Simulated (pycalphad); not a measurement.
# Phase fractions of Al-3.773Cu-0.5836Li (wt.%)

All values are pycalphad results on the COST 507 light-alloy database (1999) (1 atm), not direct measurements. The data set is of 1999 and partly superseded. Amounts are mole fractions of atoms. Diffusion is slow at the low end, where real alloys seldom reach equilibrium.

```csv
T (K),liquid,fcc,ALCULI_TB,ALCULI_T1,ALCULI_T2
925,1.000,-,-,-,-
900,0.228,0.772,-,-,-
875,0.093,0.907,-,-,-
850,0.030,0.970,-,-,-
825,-,1.000,-,-,-
775,-,1.000,-,-,-
750,-,0.990,0.010,-,-
725,-,0.979,0.021,-,-
700,-,(withheld),(withheld),-,-
675,-,0.966,0.034,-,-
650,-,(withheld),(withheld),-,-
625,-,0.956,0.032,0.012,-
600,-,0.950,0.023,0.027,-
575,-,0.945,0.014,0.041,-
550,-,0.941,0.006,0.053,-
525,-,0.938,-,0.062,-
500,-,0.937,-,0.063,-
475,-,0.936,-,0.064,-
450,-,0.936,-,0.064,-
425,-,0.932,-,0.061,0.007
400,-,0.928,-,0.058,0.014
```

### Question
Some entries are withheld; supply them.

### Answer

- 700, fcc: 0.972
- 700, ALCULI_TB: 0.028
- 650, fcc: 0.961
- 650, ALCULI_TB: 0.039

Database names, with the compositions (at.%) that they take in these runs: ALCULI_TB: Al 60 Cu 32 Li 8; ALCULI_T1: Al 50 Cu 25 Li 25; ALCULI_T2: Al 57 Li 32 Cu 11.
